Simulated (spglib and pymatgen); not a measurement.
La$_{2}$CN$_{3}$Cl: one structure

Space group Cmmm (No. 65); a = 9.666 Å, b = 13.474 Å, c = 3.959 Å, α = β = γ = 90.00°

```json
[
 {"atom": "La", "site": "4h", "symmetry": "2mm", "x": "0.2873", "y": "0.5000", "z": "0.5000"},
 {"atom": "La", "site": "4i", "symmetry": "m2m", "x": "0.0000", "y": "0.3622", "z": "0.0000"},
 {"atom": "C", "site": "4f", "symmetry": "..2/m", "x": "0.2500", "y": "0.2500", "z": "0.5000"},
 {"atom": "N", "site": "4g", "symmetry": "2mm", "x": "0.3443", "y": "0.0000", "z": "0.0000"},
 {"atom": "N", "site": "8q", "symmetry": "..m", "x": "0.1721", "y": "0.3227", "z": "0.5000"},
 {"atom": "Cl", "site": "4i", "symmetry": "m2m", "x": "0.0000", "y": "0.1219", "z": "0.0000"}
]
```

### Question
List the strongest reflections for Co Kα radiation (λ = 1.79026 Å).

### Answer
Simulated powder pattern, Co Kα, λ = 1.79026 Å (kinematic, ideal powder, no thermal factors, no anomalous dispersion; the 30 strongest lines at most, above 1 %, up to 2θ = 90°):

| 2θ (°) | d (Å) | I/Imax (%) | hkl |
|---|---|---|---|
| 13.09 | 7.854 | 18 | (110) |
| 15.27 | 6.737 | 33 | (020) |
| 25.39 | 4.073 | 34 | (130) |
| 26.35 | 3.927 | 29 | (220) |
| 29.33 | 3.535 | 26 | (111) |
| 30.41 | 3.413 | 16 | (021) |
| 33.20 | 3.134 | 16 | (310) |
| 33.99 | 3.063 | 100 | (201) |
| 37.45 | 2.788 | 8.5 | (221) |
| 37.80 | 2.764 | 67 | (240) |
| 40.84 | 2.566 | 51 | (041) |
| 43.48 | 2.417 | 15 | (400) |
| 46.98 | 2.246 | 10 | (060) |
| 48.40 | 2.184 | 36 | (331) |
| 53.77 | 1.980 | 17 | (002) |
| 53.98 | 1.972 | 6.1 | (421) |
| 59.24 | 1.811 | 13 | (261) |
| 60.36 | 1.780 | 6.6 | (132) |
| 60.54 | 1.776 | 10 | (530) |
| 60.84 | 1.768 | 6.4 | (222) |
| 61.18 | 1.759 | 26 | (441) |
| 62.60 | 1.723 | 12 | (511) |
| 63.38 | 1.704 | 7.6 | (171) |
| 64.21 | 1.684 | 6.3 | (080) |
| 67.59 | 1.609 | 24 | (242) |
| 71.54 | 1.531 | 7.0 | (402) |
| 74.68 | 1.476 | 14 | (281) |
| 85.25 | 1.322 | 8.4 | (532) |
| 87.91 | 1.290 | 8.6 | (571) |
| 89.35 | 1.273 | 6.7 | (203) |

The structure is the DFT-relaxed one (GGA, GGA+U or r2SCAN) of Materials Project entry mp-567756. By spglib and pymatgen, symprec 0.01 Å.
